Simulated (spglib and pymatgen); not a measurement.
## Ba6In5N structure problem

Ba$_{6}$In$_{5}$N: trigonal, a = 8.2977 Å, b = 8.2977 Å, c = 44.5081 Å, α = 90.00°, β = 90.00°, γ = 120.00°.

**Question.** Compute d for (2 3 -1) and (2 -1 -1) and their interplanar angle.

**Answer.** d(2 3 -1) = 1.647 Å, d(2 -1 -1) = 4.131 Å, angle between normals 66.5°; both lie in the zone [-1 0 -2].

**Question.** Compute d for (-1 1 1) and (0 1 -1) and their interplanar angle.

**Answer.** d(-1 1 1) = 7.094 Å, d(0 1 -1) = 7.094 Å, angle between normals 62.5°; both lie in the zone [-2 -1 -1].

**Question.** Compute d for (302) and (3 1 -1) and their interplanar angle.

**Answer.** d(302) = 2.382 Å, d(3 1 -1) = 1.991 Å, angle between normals 16.4°; both lie in the zone [-2 9 3].

The structure is the DFT-relaxed one (GGA, GGA+U or r2SCAN) of Materials Project entry mp-672306. Worked out with spglib and pymatgen to 0.01 Å.
